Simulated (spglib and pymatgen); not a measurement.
## K2MnF6: a form to analyse

```cif
data_F12K4Mn2
_chemical_formula_sum 'K4 Mn2 F12'
_space_group_name_H-M_alt 'P63mc'
_space_group_IT_number 186
_space_group_name_Hall 'P 6c -2c'
_cell_length_a 5.66147
_cell_length_b 5.66147
_cell_length_c 9.20524
_cell_angle_alpha 90.000
_cell_angle_beta 90.000
_cell_angle_gamma 120.000
loop_
_atom_site_label
_atom_site_type_symbol
_atom_site_symmetry_multiplicity
_atom_site_Wyckoff_symbol
_atom_site_fract_x
_atom_site_fract_y
_atom_site_fract_z
_atom_site_occupancy
K1 K 2 a 0.00000 0.00000 0.10165 1
K2 K 2 b 0.66667 0.33333 0.37358 1
Mn1 Mn 2 b 0.33333 0.66667 0.25649 1
F1 F 6 c 0.03346 0.51673 0.14099 1
F2 F 6 c 0.17871 0.35742 0.36510 1
```

**Question.** Treat the ions as point charges K +1, Mn +4, F -1: what are the Madelung potentials and the lattice sum per formula unit?

**Answer.** Ewald energy -128.28 eV per K2MnF6 (-12377 kJ/mol). Potentials: K (2a) -10.40 V, K (2b) -9.61 V, Mn (2b) -38.91 V, F (6c at 0.033, 0.517, 0.141) 13.56 V, F (6c at 0.179, 0.357, 0.365) 13.41 V (zero of potential: the cell average). This is the point-charge term alone, without repulsion, polarisation or covalency.

The structure is the DFT-relaxed one (GGA, GGA+U or r2SCAN) of Materials Project entry mp-560127. Worked out with spglib and pymatgen to 0.01 Å.
